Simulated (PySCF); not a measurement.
Gas-phase reaction: 2 InH + 2 Cl + H₂ → 2 InH₂Cl

Method: PySCF energies plus ideal-gas RRHO corrections (1 bar). † marks an energy on the PBE0/def2-TZVP geometry and frequencies; other levels use their own. MP2 and CCSD(T) freeze the core. Open shells (unrestricted): Cl (multiplicity 2, electronic degeneracy 6); the rest are closed-shell singlets. Spin-orbit splitting is ignored; it lowers the true energy and changes the entropy of Cl. B3LYP is the form with VWN-RPA correlation. In: scalar-relativistic def2 core potential, no spin-orbit coupling. InH, InH₂Cl: computed as isolated molecules; such fragments, hydroxides, amides, oligomers or adducts are transient or little studied in the gas. MP2 isn't extrapolated to the basis-set limit; its ΔH°(298 K) is -662.8 kJ in def2-SVP and -683.6 kJ in def2-TZVPP. CCSD(T) isn't extrapolated to the basis-set limit; its ΔH°(298 K) is -610.3 kJ in def2-SVP and -652.2 kJ in def2-TZVPP. The harmonic model lacks anharmonicity and excited electronic states, which grow with temperature; levels with a mode under 35 cm⁻¹ are left out.

| level | ΔE electronic, kJ | ΔH°(298 K), kJ | ΔS°(298 K), J/K | ΔG°(1200 K), kJ |
|---|---|---|---|---|
| B3LYP/def2-TZVP† | -621 | -610 | -330 | -210 |
| CCSD(T)/def2-TZVPP† | -663 | -652 | -330 | -252 |
| MP2/def2-TZVPP† | -694 | -684 | -330 | -283 |
| PBE/def2-SVP | -675 | -666 | -329 | -266 |
| PBE/def2-TZVP† | -678 | -667 | -330 | -267 |
| PBE0/def2-QZVP† | -692 | -681 | -330 | -281 |
| PBE0/def2-SVP† | -680 | -670 | -330 | -270 |
| r2SCAN/def2-TZVP† | -710 | -700 | -330 | -300 |
| LDA/def2-TZVP† | -822 | -812 | -330 | -412 |
| ωB97M-V/def2-TZVP† | -704 | -694 | -330 | -293 |
| ωB97X-V/def2-TZVP† | -715 | -705 | -330 | -304 |
ΔH° is lowest at LDA/def2-TZVP† and highest at B3LYP/def2-TZVP†. No reference value is set beside these.
